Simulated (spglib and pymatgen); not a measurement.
Space group Pm-3m (No. 221); a = 5.2408 Å, b = 5.2408 Å, c = 5.2408 Å, α = 90.00°, β = 90.00°, γ = 90.00°

```
atom  site  symmetry       x       y       z
----  ----  --------  ------  ------  ------
La      3c    4/mm.m  0.0000  0.5000  0.5000
Tl      1a      m-3m  0.0000  0.0000  0.0000
C       1b      m-3m  0.5000  0.5000  0.5000
```

Problem. Decompose the zone-centre vibrations into irreducible representations and say which are IR or Raman active.

Solution. Point group m-3m, 5 atoms in the primitive cell, 15 modes. Γ = 4T1u + T2u. Acoustic: T1u. IR active: 3T1u. Raman active: none. Silent: T2u. (Labels as in phonopy's character tables, standard setting.)

Structure: Materials Project mp-7159, relaxed with DFT. (spglib and pymatgen; tolerance 0.01 Å.)
